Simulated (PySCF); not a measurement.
Gas-phase reaction: Ga2H6 + 6 O = 2 Ga(OH)3

Energies from PySCF, thermal terms from the rigid-rotor harmonic-oscillator model, ideal gas at 1 bar. † marks an energy on the PBE0/def2-TZVP geometry and frequencies; other levels use their own. MP2 freezes the core. Open shells (unrestricted): O (multiplicity 3, electronic degeneracy 9); the rest are closed-shell singlets. Spin-orbit splitting is ignored; it lowers the true energy and changes the entropy of O. Ga: all electrons, no relativistic terms. Ga2H6, Ga(OH)3: computed as isolated molecules; such fragments, hydroxides, amides, oligomers or adducts are transient or little studied in the gas. MP2 isn't extrapolated to the basis-set limit; its ΔH°(298 K) is -3061.8 kJ in def2-SVP and -3278.1 kJ in def2-TZVPP. The harmonic model lacks anharmonicity and excited electronic states, which grow with temperature; levels with a mode under 35 cm⁻¹ are left out.

| level | ΔE electronic, kJ | ΔH°(298 K), kJ | ΔS°(298 K), J/K | ΔG°(1400 K), kJ |
|---|---|---|---|---|
| M06-2X/def2-TZVP† | -3263 | -3177 | -634 | -2274 |
| MP2/def2-SVP† | -3148 | -3062 | -634 | -2158 |
| MP2/def2-TZVPP† | -3364 | -3278 | -634 | -2374 |
| PBE/def2-SVP | -3303 | -3221 | -629 | -2325 |
| PBE/def2-TZVP† | -3313 | -3227 | -634 | -2323 |
| PBE0/def2-TZVP | -3117 | -3031 | -634 | -2127 |
| r2SCAN/def2-TZVP† | -3174 | -3088 | -634 | -2184 |
| ωB97M-V/def2-TZVP† | -3174 | -3088 | -634 | -2184 |
ΔH° is lowest at MP2/def2-TZVPP† and highest at PBE0/def2-TZVP. No reference value is set beside these.
